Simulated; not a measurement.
We look at the formation energy of the neutral V_N + V_Ta in TaN (rock salt, Fm-3m). Reaction: 31 TaN (rock salt) → cell A.

Cell A: a supercell of 64 sites of TaN (rock salt, Fm-3m) with one empty N site amid 6 Ta; one empty Ta site amid 6 N; the closest two of these centres are 6.6 Å apart; atoms over 4.5 Å from these centres sit 0.11 Å off their sites on average, so the host itself has distorted; partly filled levels (a metallic host or states in the gap) with PBE; spin state with PBE: run without spin, k-point mesh 3×3×3.
```xyz
62
Lattice="8.8345 0.0000 0.0000 0.0000 8.8345 0.0000 0.0000 0.0000 8.8345" Properties=species:S:1:pos:R:3 pbc="T T T"
Ta     2.0562     0.0520     0.0000
Ta     2.2119     2.0701     2.2119
Ta     0.0000     0.0520     2.0562
Ta     0.0000     2.0830     0.0000
N      0.0000     2.2983     2.2029
N      2.2150    -0.1272     2.2150
N      2.2029     2.2983     0.0000
Ta     2.3115     0.0480     4.4172
Ta     2.2119     2.0701     6.6226
Ta     0.0000     0.0520     6.7783
Ta     0.0000     2.0880     4.4172
N      0.0000    -0.0757     4.4172
N      0.0000     2.2983     6.6316
N      2.2150    -0.1272     6.6195
N      2.2105     2.3109     4.4172
Ta     2.2512     4.5365     0.0000
Ta     2.2732     6.5296     2.2732
Ta     0.0000     4.5365     2.2512
Ta     0.0000     6.8486     0.0000
N      0.0000     4.4758     0.0000
N      0.0000     6.7174     2.2103
N      2.2095     4.2953     2.2095
N      2.2103     6.7174     0.0000
Ta     2.2289     4.5606     4.4172
Ta     2.2732     6.5296     6.5613
Ta     0.0000     4.5365     6.5833
Ta     0.0000     6.5231     4.4172
N      0.0000     4.2669     4.4172
N      0.0000     6.7174     6.6242
N      2.2095     4.2953     6.6250
N      2.2361     6.7218     4.4172
Ta     6.7783     0.0520     0.0000
Ta     6.6226     2.0701     2.2119
Ta     4.4172     0.0480     2.3115
Ta     4.4172     2.0880     0.0000
N      4.4172    -0.0757     0.0000
N      4.4172     2.3109     2.2105
N      6.6195    -0.1272     2.2150
N      6.6316     2.2983     0.0000
Ta     6.5230     0.0480     4.4172
Ta     6.6226     2.0701     6.6226
Ta     4.4172     0.0480     6.5230
Ta     4.4172     2.1110     4.4172
N      4.4172    -0.1582     4.4172
N      4.4172     2.3109     6.6239
N      6.6195    -0.1272     6.6195
N      6.6239     2.3109     4.4172
Ta     6.5833     4.5365     0.0000
Ta     6.5613     6.5296     2.2732
Ta     4.4172     4.5606     2.2289
Ta     4.4172     6.5231     0.0000
N      4.4172     4.2669     0.0000
N      4.4172     6.7218     2.2361
N      6.6250     4.2953     2.2095
N      6.6242     6.7174     0.0000
Ta     6.6056     4.5606     4.4172
Ta     6.5613     6.5296     6.5613
Ta     4.4172     4.5606     6.6056
N      4.4172     4.3832     4.4172
N      4.4172     6.7218     6.5984
N      6.6250     4.2953     6.6250
N      6.5984     6.7218     4.4172
```

Reference: TaN (rock salt, Fm-3m), 64 atoms in the cell, the relaxed perfect crystal repeated, atoms not moved again; metallic (partly filled levels) with PBE, k-point mesh 3×3×3 on the run's own vectors.

Computed with an electronic-structure code (plane waves, PAW), the program's default PAW set, cutoff 420 eV, 500 eV for r2SCAN. The structures are at rest with PBE, within the held lattices; other levels are single points on them. Neutral cells; Fermi-Dirac smearing of at most 0.05 eV in the solids, energies taken to zero width. The lattices are those relaxed with PBE, so at other levels the solids can be strained, which adds to the spread. Larger cells are relaxed from a start prepared with the learned potential CHGNet, on a coarser mesh till forces fall under 0.03 eV/Å, which some starts already meet. A dispersion term (D3(BJ), or D4 for r2SCAN) was computed beside these levels and is taken off wherever the name lacks it. The PAW files were made for PBE and serve at the other functionals too. Space groups of crystals are read within 0.01 Å. Nuclei at rest; no vibrational terms. The structures are the rest points that the relaxations reached, not proven lowest. The runs are scalar-relativistic, without spin-orbit coupling. No correction for cell size. Mesh and cell size may move defect energies by 0.1 eV or more. The host distorts throughout a defect's cell, so the value holds the energy of that distortion too. Cell A has symmetry P4mm within 0.02 Å and got no random move, so less symmetric positions, which may lie lower, weren't tried. The ideal host is held by its symmetry; this phase can be unstable at 0 K, and cells of lower symmetry may take up part of its distortion.

Task: Predict the value from PBE.

Result: -5.27 eV, for 31 TaN (rock salt) → cell A.

Task: How does the value move with the functional?

Result: 
```
Method  value (eV)  less PBE
------  ----------  --------
r2SCAN       -6.62     -1.35
```

The levels shown span 1.35 eV, from r2SCAN (-6.62) to PBE (-5.27).

The program is an electronic-structure code.
